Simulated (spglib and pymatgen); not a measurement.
CoBiO₃ structure problem

```
CELL_PARAMETERS angstrom
      5.50863     0.00000     0.00000
      0.00000     7.62916     0.00000
      0.00000     0.00000     5.36541
ATOMIC_POSITIONS crystal
  Co 0.00000 0.00000 0.50000
  Co 0.50000 0.00000 0.00000
  Co 0.50000 0.50000 0.00000
  Co 0.00000 0.50000 0.50000
  Bi 0.55403 0.25000 0.51008
  Bi 0.44597 0.75000 0.48992
  Bi 0.94597 0.75000 0.01008
  Bi 0.05403 0.25000 0.98992
  O  0.97652 0.25000 0.41670
  O  0.02348 0.75000 0.58330
  O  0.52348 0.75000 0.91670
  O  0.47652 0.25000 0.08330
  O  0.79298 0.04158 0.79549
  O  0.20702 0.95842 0.20451
  O  0.70702 0.95842 0.29549
  O  0.29298 0.04158 0.70451
  O  0.29298 0.45842 0.70451
  O  0.70702 0.54158 0.29549
  O  0.20702 0.54158 0.20451
  O  0.79298 0.45842 0.79549
```

Question: What is the symmetry of this crystal? Give space group, standard cell and sites.

Answer: Orthorhombic, point group mmm, Pearson symbol oP20; the primitive cell holds 20 atoms. Sites, in one of the equivalent choices of origin:

Space group Pnma (No. 62); a = 5.5086 Å, b = 7.6292 Å, c = 5.3654 Å, α = 90.00°, β = 90.00°, γ = 90.00°

```
atom  site  symmetry       x       y       z
----  ----  --------  ------  ------  ------
Co      4b        -1  0.0000  0.0000  0.5000
Bi      4c       .m.  0.0540  0.2500  0.9899
O       4c       .m.  0.4765  0.2500  0.0833
O       8d         1  0.2070  0.5416  0.2045
```

Coordinates from mp-1188346 of the Materials Project (computed, not measured). Analysis: spglib and pymatgen, 0.01 Å.
